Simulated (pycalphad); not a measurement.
CALPHAD calculation (pycalphad, COST 507 light-alloy database (1999)), 1 atm. These are 1990s assessments: newer ones move some temperatures and phases. Phase fractions are per mole of atoms.

### Question
Give the equilibrium state of Cu-84.8Al-0.9484Li (wt.%) at 500 K.

### Answer
FCC_A1, fraction 0.779, with 99.74 Al, 0.15 Li wt.%; ALCULI_TB, fraction 0.121, with 43.7 Al, 1.5 Li wt.%; ALCULI_T1, fraction 0.099, with 43.4 Al, 5.6 Li wt.%.

### Question
Give the equilibrium state of Cu-84.8Al-0.9484Li (wt.%) at 800 K.

### Answer
FCC_A1, fraction 0.855, with 94.4 Al, 0.82 Li wt.%; ALCULI_TB, fraction 0.145, with 43.7 Al, 1.5 Li wt.%.

Database names, with the compositions (at.%) that they take in these runs: ALCULI_TB: Al 60 Cu 32 Li 8; ALCULI_T1: Al 50 Cu 25 Li 25. FCC_A1 is fcc.
